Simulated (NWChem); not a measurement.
System: C₂H₃ClO₂Si; SMILES [SiH]1(OC(O1)=C)Cl

```xyz
9

C     -0.6298    -2.7568     0.0000
C     -0.1401    -1.5242     0.0000
O      0.1773    -0.7362    -1.0871
Si     0.6629     0.4656     0.0000
Cl    -0.4663     2.1540     0.0000
O      0.1773    -0.7362     1.0871
H     -0.8292    -3.2556    -0.9466
H     -0.8292    -3.2556     0.9466
H      2.0870     0.8398     0.0000
```
Atoms are numbered in this order, from 1.

Results from NWChem. All runs use the structure optimised with PBE0/def2-SVP. Level r2SCAN/def2-SVP: energy and gradient on several grids; changes count from the extra-fine grid, which is no exact limit either.

Q: Which is the coarsest grid (xfine; fine; medium; coarse; xcoarse) from which on the energy stays within 100 μHa and each gradient component within 200 μHa/bohr of xfine?

A: fine.
| grid | size of the energy change (μHa) | largest change of a gradient component (μHa/bohr) | time, medium = 1 (rough) |
|---|---|---|---|
| xcoarse | 4000 | 3000 | about 1 |
| coarse | 200 | 600 | about 1 |
| medium | 300 | 80 | about 1 |
| fine | 10 | 30 | about 1 |
| xfine | < 10 | < 30 | 2 |
